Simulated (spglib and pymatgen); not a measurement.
Space group R-3m, hexagonal axes (No. 166); a = 4.079 Å, b = 4.079 Å, c = 23.215 Å, α = 90.00°, β = 90.00°, γ = 120.00°

```
atom  site  symmetry       x       y       z
----  ----  --------  ------  ------  ------
Lu      3a       -3m  0.0000  0.0000  0.0000
Tl      3b       -3m  0.0000  0.0000  0.5000
Se      6c        3m  0.0000  0.0000  0.2669
```

Task: List all atoms of the conventional cell.

Result: 12 atoms, in fractional coordinates:

```
atom       x       y       z
----  ------  ------  ------
Lu    0.0000  0.0000  0.0000
Lu    0.3333  0.6667  0.6667
Lu    0.6667  0.3333  0.3333
Tl    0.0000  0.0000  0.5000
Tl    0.3333  0.6667  0.1667
Tl    0.6667  0.3333  0.8333
Se    0.0000  0.0000  0.2669
Se    0.0000  0.0000  0.7331
Se    0.3333  0.6667  0.3998
Se    0.3333  0.6667  0.9336
Se    0.6667  0.3333  0.0664
Se    0.6667  0.3333  0.6002
```

Coordinates from mp-1001611 of the Materials Project (computed, not measured). By spglib and pymatgen, symprec 0.01 Å.
